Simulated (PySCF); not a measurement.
CH₆O₃Si₂, SMILES O[SiH](O)[SiH2]C=O.

The structure is a stationary point at B3LYP-D3(BJ)/def2-SVP. The structure was generated by enumeration, and PubChem lists no compound with its InChIKey, so it may never have been made. Other conformers were not sampled.

Two levels are set side by side: TDA-PBE/def2-SVPD (PySCF) and TDA-PBE0/def2-SVPD (PySCF). Vertical, same geometry. The lowest singlet is HOMO→LUMO 99 % with PBE and HOMO→LUMO 93 % with the other functional; states are paired by order. Differences are taken from unrounded values.

```json
[
 {"quantity": "lowest singlet excitation (eV)", "TDA-PBE": "3.11"},
 {"quantity": "lowest triplet excitation (TDA) (eV)", "TDA-PBE": "2.46"}
]
```

Q: These are the TDA-PBE values. What does TDA-PBE0 give? (Estimate from the structure and the level; the computed values follow.)

A: 
| quantity | TDA-PBE0 | TDA-PBE minus TDA-PBE0 |
|---|---|---|
| lowest singlet excitation (eV) | 3.31 | -0.20 |
| lowest triplet excitation (TDA) (eV) | 2.58 | -0.12 |

Functionals without exact exchange tend to place singlet excitations lower, as here. Differences between two approximate levels are no errors against the true value.

Rough cost on one machine, each run with all the roots and properties that it gave: TDA-PBE0 against TDA-PBE about 3 times.
